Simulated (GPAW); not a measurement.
```xyz
6
Lattice="1.7582 -3.0454 0.0000 1.7582 3.0454 0.0000 0.0000 0.0000 13.9460" Properties=species:S:1:pos:R:3 pbc="T T T"
Te     1.7582     1.0151    12.2586
Te     1.7582    -1.0151     5.2855
Te     1.7582    -1.0151     1.6875
Te     1.7582     1.0151     8.6605
Mo     1.7582     1.0151     3.4865
Mo     1.7582    -1.0151    10.4595
```

Method: PBEsol, GPAW PAW datasets PBEsol (made by gpaw-setup) (plane waves; GPAW 25.7.0).

The set-up and first iterations of a GPAW log for MoTe2 (P6_3/mmc, 6 atoms in the cell):

```
Input parameters:
  convergence: {bands: -6,
                forces: 0.001}
  kpts: {gamma: True,
         size: (6, 6, 2)}
  maxiter: 150
  mode: {ecut: 550.0,
         name: pw}
  nbands: -8
  occupations: {fixmagmom: False,
                name: fermi-dirac,
                width: 0.05}
  symmetry: {symmorphic: False,
             tolerance: 0.0005}
  xc: PBEsol

species:
  Te:
    name: Tellurium
    Z: 52.0
    valence: 6
    core: 46
    charge: 0.0
    file: Te.PBEsol.gz

    # Using partial waves for Te as LCAO basis

  Mo:
    name: Molybdenum
    Z: 42.0
    valence: 14
    core: 28
    charge: 0.0
    file: Mo.PBEsol.gz

    # Using partial waves for Mo as LCAO basis

Reference energy: -958997.056781  # eV

Spin-paired calculation

Convergence criteria:
 Maximum [total energy] change in last 3 cyles: 0.0005 eV / valence electron
 Maximum integral of absolute [dens]ity change: 0.0001 electrons / valence electron
   [... lines left out ...]
  Linear mixing parameter: 0.05
  old densities: 5
  Damping of long wavelength oscillations: 50

Hamiltonian:
  XC and Coulomb potentials evaluated on a 40*40*160 grid
  External potential:
    NoExternalPotential

XC parameters: PBEsol with 2 nearest neighbor stencil

Number of atoms: 6
Number of atomic orbitals: 42
Number of bands in calculation: 34
Number of valence electrons: 52
Bands to converge: 28

Density initialized from atomic densities
  34 bands from LCAO basis set

Atomic positions and initial magnetic moments

Positions:
   0 Te     1.758240    1.015120   12.258569    ( 0.0000,  0.0000,  0.0000)
   1 Te     1.758240   -1.015120    5.285549    ( 0.0000,  0.0000,  0.0000)
   2 Te     1.758240   -1.015120    1.687471    ( 0.0000,  0.0000,  0.0000)
   3 Te     1.758240    1.015120    8.660491    ( 0.0000,  0.0000,  0.0000)
   4 Mo     1.758240    1.015120    3.486510    ( 0.0000,  0.0000,  0.0000)
   5 Mo     1.758240   -1.015120   10.459530    ( 0.0000,  0.0000,  0.0000)

Unit cell:
           periodic     x           y           z      points  spacing
  1. axis:    yes    1.758240   -3.045361    0.000000    20     0.1523
  2. axis:    yes    1.758240    3.045361    0.000000    20     0.1523
  3. axis:    yes    0.000000    0.000000   13.946040    80     0.1743

  Lengths:   3.516480   3.516480  13.946040
  Angles:   90.000000  90.000000 120.000000

Effective grid spacing dv^(1/3) = 0.1671
     iter     time        total  log10-change:
                         energy   eigst   dens  force
iter:   1 --:--:--   -41.780566   +0.42
iter:   2 --:--:--   -41.530306   -0.58  -1.19
iter:   3 --:--:--   -40.950057   -1.41  -1.20
iter:   4 --:--:--   -40.484481   -1.48  -1.27
iter:   5 --:--:--   -40.523898   -1.49  -1.48
iter:   6 --:--:--   -40.456696   -1.83  -1.73
iter:   7 --:--:--   -40.393193   -2.51  -2.00
iter:   8 --:--:--   -40.392802   -3.58  -2.56
iter:   9 --:--:--   -40.397265c  -3.76  -2.56
iter:  10 --:--:--   -40.397357c  -4.28  -2.56
iter:  11 --:--:--   -40.390707c  -3.41  -2.56
iter:  12 --:--:--   -40.390658c  -4.45  -3.19
iter:  13 --:--:--   -40.390623c  -4.78  -3.31
```

### Question
Will this run converge, and how will it end?

### Answer
The run converged in 28 iterations. Its thresholds were met; that alone does not show that basis and mesh suffice. It ends on: free energy E − TS (from the program's reference atoms) -40.3906 eV; top of the valence band (on the code's own zero) 8.04 eV; gap on the k-point mesh 0.79 eV; pressure -1.46 GPa; largest force (vector length) 0.105 eV/Å. The log goes on:

```
   [... 2 lines left out ...]
iter:  16 --:--:--   -40.390657c  -5.33  -3.45
iter:  17 --:--:--   -40.390613c  -5.94  -3.58
iter:  18 --:--:--   -40.390609c  -6.84  -3.71
iter:  19 --:--:--   -40.390607c  -6.75  -3.73
iter:  20 --:--:--   -40.390604c  -7.43c -3.76
iter:  21 --:--:--   -40.390600c  -6.88  -3.79
iter:  22 --:--:--   -40.390599c  -7.43c -3.86
iter:  23 --:--:--   -40.390599c  -6.43  -3.90
iter:  24 --:--:--   -40.390599c  -7.35  -4.08c
iter:  25 --:--:--   -40.390597c  -6.86  -4.15c
iter:  26 --:--:--   -40.390597c  -7.93c -4.78c
iter:  27 --:--:--   -40.390597c  -8.39c -4.96c -2.72
iter:  28 --:--:--   -40.390597c  -8.87c -5.13c -3.19c
Converged after 28 iterations.

Dipole moment: (-0.000000, -0.000000, -0.000000) |e|*Ang

Energy contributions relative to reference atoms: (reference = -958997.056781)

Kinetic:         +9.397901
Potential:      -16.932259
External:        +0.000000
XC:             -32.615676
Entropy (-ST):   -0.000034
Local:           -0.240545
SIC:             +0.000000
--------------------------
Free energy:    -40.390614
Extrapolated:   -40.390597

Showing only first 2 kpts
 Kpt  Band  Eigenvalues  Occupancy
  0    24      7.73265    2.00000
  0    25      8.04108    1.99859
  0    26     10.93708    0.00000
  0    27     10.93708    0.00000

  1    24      7.96294    1.99970
  1    25      7.96294    1.99970
  1    26     10.97510    0.00000
  1    27     10.97510    0.00000

Fermi level: 8.40375

Gap: 0.791 eV
Transition (v -> c):
  (s=0, k=0, n=25, [0.00, 0.00, 0.00]) -> (s=0, k=4, n=26, [0.33, -0.17, 0.00])
Direct/indirect transitions are different
   [... lines left out ...]
Direct gap: 1.023 eV
   [... lines left out ...]
Energy (eV): -40.390597

Forces in eV/Ang:
  0 Te    0.00000   -0.00000   -0.10530
  1 Te   -0.00000    0.00000   -0.10530
  2 Te    0.00000   -0.00000    0.10530
  3 Te    0.00000   -0.00000    0.10530
  4 Mo    0.00000    0.00000   -0.00000
  5 Mo    0.00000    0.00000    0.00000

Stress tensor:
     0.010683    -0.000000     0.000000
    -0.000000     0.010683     0.000000
     0.000000     0.000000     0.005990
Stress (GPa, Voigt): [ 1.7117  1.7117  0.9596  0.      0.     -0.    ]
```

For comparison: a first run (DFT PBE, plane waves, GPAW PAW datasets PBE (gpaw-data 1.0.1)) was changed to give this one (xc: PBE → PBEsol; potentials: GPAW PAW datasets PBEsol (made by gpaw-setup)), and from it to this one the pressure goes from 2.61 to -1.46 GPa, the largest force goes from 0.164 to 0.105 eV/Å and the gap on the mesh goes from 0.813 to 0.791 eV.

The starting cell has typed, rounded lattice constants, without a prior relaxation at this level. Its lattice was rescaled by a random factor within 2.5 % of one. Spin-orbit coupling is off.

The run was DFT PBEsol, plane waves, GPAW PAW datasets PBEsol (made by gpaw-setup). Main settings of its input:

- mode: pw
- ecut: 550 eV
- xc: PBEsol
- kpts: 6 6 2
- mesh shift (steps): 0 0 0
- occupations.name: fermi-dirac
- occupations.width: 0.05 eV
- nbands: -8
- convergence.forces: 0.001 eV/Å
- convergence.bands: -6
- symmetry.symmorphic: false
- symmetry.tolerance: 0.0005
